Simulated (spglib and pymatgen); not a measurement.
Space group Imma (No. 74); a = 7.0910 Å, b = 7.1401 Å, c = 10.0794 Å, α = β = γ = 90.00°

| atom | site | symmetry | x | y | z |
|---|---|---|---|---|---|
| K | 4e | mm2 | 0.0000 | 0.7500 | 0.1321 |
| Al | 4c | .2/m. | 0.2500 | 0.2500 | 0.2500 |
| Ni | 4b | 2/m.. | 0.0000 | 0.0000 | 0.5000 |
| F | 4e | mm2 | 0.0000 | 0.2500 | 0.1989 |
| F | 4e | mm2 | 0.0000 | 0.2500 | 0.5884 |
| F | 16j | 1 | 0.2900 | 0.0682 | 0.1283 |

Q: Decompose the zone-centre vibrations into irreducible representations and say which are IR or Raman active.

A: Point group mmm, 18 atoms in the primitive cell, 54 modes. Γ = 6Ag + 3B1g + 6B2g + 6B3g + 5Au + 10B1u + 9B2u + 9B3u. Acoustic: B1u + B2u + B3u. IR active: 9B1u + 8B2u + 8B3u. Raman active: 6Ag + 3B1g + 6B2g + 6B3g. Silent: 5Au. (Labels as in phonopy's character tables, standard setting.)

Q: State what symmetry allows for the dielectric, piezoelectric and elastic tensors.

A: 
```
Item                                                                                   Result
------------------------  -------------------------------------------------------------------
Point group                                                                               mmm
Centre of inversion                                                                       yes
Chiral (Sohncke) group                                                                     no
Spontaneous polarisation                                                            forbidden
Dielectric tensor                                       3 independent; non-zero ε11, ε22, ε33
Piezoelectric tensor                                                                 all zero
Elastic tensor            9 independent; non-zero C11, C12, C13, C22, C23, C33, C44, C55, C66
```

(Cartesian frame: a along x, b in the xy plane; Voigt indices.)

The structure is the DFT-relaxed one (GGA, GGA+U or r2SCAN) of Materials Project entry mp-1223554. Analysis: spglib and pymatgen, 0.01 Å.
